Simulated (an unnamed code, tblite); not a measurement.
Potential energy curve for Mo(Cp)2(H)2, C₁₀H₁₂Mo, singlet. The C2–H23 bond (C2 also carries C, C, Mo; H23 carries nothing else) is pulled apart rigidly from the PBE0/def2-SVP, def2 effective core potentials past Kr optimised geometry.

Computed with: RKS-CAM-B3LYP = restricted CAM-B3LYP/def2-SVP, def2 effective core potentials past Kr (unnamed code); UKS-PBE = unrestricted PBE/def2-SVP, def2 effective core potentials past Kr (unnamed code); GFN2-xTB, 300 K electronic temperature (tblite); RKS-PBE0 = restricted PBE0/def2-SVP, def2 effective core potentials past Kr (unnamed code).

Energies are in kJ/mol, each relative to the lowest point of its own curve near equilibrium.

| R / Å | RKS-CAM-B3LYP | UKS-PBE | GFN2-xTB | RKS-PBE0 |
|---|---|---|---|---|
| 0.89 | 101.9 | 107.6 | ? | 103.3 |
| 0.96 | 36.6 | 40.3 | ? | 37.2 |
| 1.01 | 12.1 | 14.5 | 8.6 | 12.5 |
| 1.06 | 1.3 | ? | ? | 1.4 |
| 1.09 | 0.0 | 0.0 | 0.0 | 0.0 |
| 1.13 | 3.0 | 1.8 | ? | 2.9 |
| 1.16 | 8.2 | ? | 8.6 | 8.0 |
| 1.23 | 27.9 | 23.5 | 26.4 | 27.6 |
| 1.30 | 55.0 | 48.2 | 49.9 | 54.7 |
| 1.43 | 116.0 | 104.3 | 99.9 | 115.6 |
| 1.60 | 202.7 | 183.4 | 170.1 | 201.7 |
| 1.80 | 300.5 | 270.0 | 248.2 | 297.7 |
| 2.02 | 394.3 | 348.2 | 317.8 | 387.8 |
| 2.27 | 480.6 | 410.7 | 375.6 | 467.8 |
| 2.68 | 581.0 | 452.1 | 435.8 | 555.7 |
| 3.18 | 655.8 | 464.3 | 472.2 | 617.0 |

Task: Some entries are withheld; supply them.

Result: 
- 0.89, GFN2-xTB: 88.1
- 0.96, GFN2-xTB: 29.2
- 1.06, UKS-PBE: 2.2
- 1.06, GFN2-xTB: 0.4
- 1.13, GFN2-xTB: 3.5
- 1.16, UKS-PBE: 6.1

The restricted form behind RKS-CAM-B3LYP, RKS-PBE0 keeps the bonding electrons paired and can't separate into open-shell fragments. The unrestricted solution behind UKS-PBE changes between 2.27 and 2.68 Å, which can leave a kink. The unrestricted determinant behind UKS-PBE is spin-contaminated at 2.27 to 3.18 Å (<S²> up to 1.0, against 0.00 for a pure singlet).
